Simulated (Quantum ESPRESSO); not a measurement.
Electric field gradients in Cd4Te3Se (changed cell)

```yaml
crystal:
  lattice:
    - [6.51433, 0.00000, 0.00000]
    - [0.00000, 6.51433, 0.00000]
    - [0.00000, 0.00000, 6.51433]
  atoms:
    - { symbol: Cd, position: [0.00864, 0.00864, 0.99136] }
    - { symbol: Se, position: [0.25000, 0.25000, 0.75000] }
    - { symbol: Cd, position: [0.00864, 0.49136, 0.50864] }
    - { symbol: Te, position: [0.25000, 0.75000, 0.25000] }
    - { symbol: Cd, position: [0.49136, 0.00864, 0.50864] }
    - { symbol: Te, position: [0.75000, 0.25000, 0.25000] }
    - { symbol: Cd, position: [0.49136, 0.49136, 0.99136] }
    - { symbol: Te, position: [0.75000, 0.75000, 0.75000] }
```
The cell was made here from a computed Materials Project entry: one of 4 Te replaced by Se, cell and atoms relaxed (PBE without dispersion, pw.x of a modified build of Quantum ESPRESSO, symmetry kept). The parent is CdTe in F-43m. The swapped cell is a model, not a known phase. Stability against distortions was not tested.

Convention: |Vzz| is the largest principal value, η_Q = (Vxx − Vyy)/Vzz, |C_Q| = |eQVzz/h|. Cores are frozen. Te had no test against all-electron runs. Spin–orbit coupling is left out, a limit on Te. Static lattice: thermal averaging is not included.

Problem. What do the calculations give at each independent site (field gradients by PBE PAW (JTH datasets; density from pw.x of Quantum ESPRESSO, gradients reconstructed from it by a script), 20 Ha, k-mesh 4×4×4 through Γ)?

Solution. 
| site | site symmetry | Vzz (10²¹ V/m²) | η_Q | ∣C_Q∣ (MHz) |
|---|---|---|---|---|
| Cd (atoms 1, 3, 5, 7) | 3m | under 0.2 | – | – |
| Se (atom 2) | -43m | 0 | – | – |
| Te (atoms 4, 6, 8) | -42m | -5.72 | 0.00 | – |
